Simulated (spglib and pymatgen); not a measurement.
**Nb6Co16Ge7 in Fm-3m**

Space group Fm-3m (No. 225); a = 11.3261 Å, b = 11.3261 Å, c = 11.3261 Å, α = 90.00°, β = 90.00°, γ = 90.00°

```tsv
atom	site	symmetry	x	y	z
Nb	24e	4m.m	0.0000	0.0000	0.2965
Co	32f	.3m	0.1198	0.1198	0.1198
Co	32f	.3m	0.3324	0.3324	0.3324
Ge	24d	m.mm	0.0000	0.2500	0.2500
Ge	4a	m-3m	0.0000	0.0000	0.0000
```

**Question.** Do the factor-group analysis of the Γ-point phonons.

**Answer.** Point group m-3m, 29 atoms in the primitive cell, 87 modes. Γ = 3A1g + 3Eg + 3T1g + 5T2g + 3A2u + 3Eu + 10T1u + 5T2u. Acoustic: T1u. IR active: 9T1u. Raman active: 3A1g + 3Eg + 5T2g. Silent: 3T1g + 3A2u + 3Eu + 5T2u. (Labels as in phonopy's character tables, standard setting.)

**Question.** State what symmetry allows for the dielectric, piezoelectric and elastic tensors.

**Answer.** 
| Quantity | Result |
|---|---|
| Point group | m-3m |
| Centre of inversion | yes |
| Chiral (Sohncke) group | no |
| Spontaneous polarisation | forbidden |
| Dielectric tensor | 1 independent; non-zero ε11, ε22, ε33 |
| Piezoelectric tensor | all zero |
| Elastic tensor | 3 independent; non-zero C11, C12, C13, C22, C23, C33, C44, C55, C66 |

(Cartesian frame: a along x, b in the xy plane; Voigt indices.)

Structure: Materials Project mp-580140, relaxed with DFT. Analysis: spglib and pymatgen, 0.01 Å.
